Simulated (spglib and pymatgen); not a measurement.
CaH2 structure problem

This cell was written in a non-standard basis with a shifted origin.

```
CaH2
1.0
    3.77963     0.00000     5.34597
    0.00000     6.65709    -5.34597
   -1.88982    -3.32854     5.34597
Ca H
4 8
Direct
  0.07795   0.71805   0.24954
  0.99012   0.95456   0.07388
  0.57795   0.21805   0.24954
  0.49012   0.45456   0.07388
  0.03403   0.33631   0.16171
  0.78403   0.08631   0.66171
  0.24348   0.21466   0.58061
  0.82458   0.45796   0.74281
  0.28403   0.58631   0.66171
  0.74348   0.71466   0.58061
  0.53403   0.83631   0.16171
  0.32458   0.95796   0.74281
```

**Question.** Determine the space group and list the independent atoms.

**Answer.** Orthorhombic, point group mmm, Pearson symbol oS12; the primitive cell holds 6 atoms. Sites, in one of the equivalent choices of origin:

Space group Cmcm (No. 63); a = 3.7796 Å, b = 6.6571 Å, c = 5.3460 Å, α = β = γ = 90.00°

```csv
atom,site,symmetry,x,y,z
Ca,4c,m2m,0.0000,0.1622,0.2500
H,4c,m2m,0.0000,0.1689,0.7500
H,4b,2/m..,0.0000,0.5000,0.0000
```

Coordinates from mp-1205322 of the Materials Project (computed, not measured). Analysis: spglib and pymatgen, 0.01 Å.
